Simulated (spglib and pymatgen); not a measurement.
Here is the system:

```yaml
crystal:
  lattice:
    - [1.71409, -9.82165, 0.00000]
    - [1.71409, 9.82165, 0.00000]
    - [0.00000, 0.00000, 4.29947]
  atoms:
    - { symbol: Zr, position: [0.56171, 0.43829, 0.25000] }
    - { symbol: Zr, position: [0.43829, 0.56171, 0.75000] }
    - { symbol: Zr, position: [0.69501, 0.30499, 0.75000] }
    - { symbol: Zr, position: [0.30499, 0.69501, 0.25000] }
    - { symbol: Rh, position: [0.94356, 0.05644, 0.25000] }
    - { symbol: Rh, position: [0.05644, 0.94356, 0.75000] }
    - { symbol: Rh, position: [0.83197, 0.16803, 0.75000] }
    - { symbol: Rh, position: [0.16803, 0.83197, 0.25000] }
```

Q: What is the symmetry of this crystal? Give space group, standard cell and sites.

A: Orthorhombic, point group mmm, Pearson symbol oS16; the primitive cell holds 8 atoms. Sites, in one of the equivalent choices of origin:

Space group Cmcm (No. 63); a = 3.4282 Å, b = 19.6433 Å, c = 4.2995 Å, α = β = γ = 90.00°

| atom | site | symmetry | x | y | z |
|---|---|---|---|---|---|
| Zr | 4c | m2m | 0.0000 | 0.4383 | 0.2500 |
| Zr | 4c | m2m | 0.0000 | 0.6950 | 0.2500 |
| Rh | 4c | m2m | 0.0000 | 0.0564 | 0.2500 |
| Rh | 4c | m2m | 0.0000 | 0.1680 | 0.7500 |

Coordinates from mp-567181 of the Materials Project (computed, not measured). By spglib and pymatgen, symprec 0.01 Å.
